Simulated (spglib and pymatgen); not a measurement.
# CaEuS2 in R-3m

Space group R-3m, hexagonal axes (No. 166); a = b = 4.105 Å, c = 20.126 Å, α = β = 90.00°, γ = 120.00°

```
atom  site  symmetry       x       y       z
----  ----  --------  ------  ------  ------
Ca      3a       -3m  0.0000  0.0000  0.0000
Eu      3b       -3m  0.0000  0.0000  0.5000
S       6c        3m  0.0000  0.0000  0.2526
```

In the conventional cell, repeated periodically, the Ca atom at (0.0000, 0.0000, 0.0000) of the first cell is removed; no atom relaxes.

### Question
Which space group has the crystal after this change?

### Answer
Trigonal, point group -3m (order 12, from 12), Pearson symbol hP11. Geometry alone; nothing is said of energy. Sites in one of the equivalent settings:

Space group P-3m1 (No. 164); a = 4.105 Å, b = 4.105 Å, c = 20.126 Å, α = 90.00°, β = 90.00°, γ = 120.00°

```json
[
 {"atom": "Eu", "site": "2d", "symmetry": "3m.", "x": "0.3333", "y": "0.6667", "z": "0.1667"},
 {"atom": "S", "site": "2c", "symmetry": "3m.", "x": "0.0000", "y": "0.0000", "z": "0.2526"},
 {"atom": "S", "site": "2d", "symmetry": "3m.", "x": "0.6667", "y": "0.3333", "z": "0.0807"},
 {"atom": "Ca", "site": "2d", "symmetry": "3m.", "x": "0.6667", "y": "0.3333", "z": "0.3333"},
 {"atom": "Eu", "site": "1b", "symmetry": "-3m.", "x": "0.0000", "y": "0.0000", "z": "0.5000"},
 {"atom": "S", "site": "2d", "symmetry": "3m.", "x": "0.3333", "y": "0.6667", "z": "0.4141"}
]
```

Structure: Materials Project mp-1227261, relaxed with DFT. By spglib and pymatgen, symprec 0.01 Å.
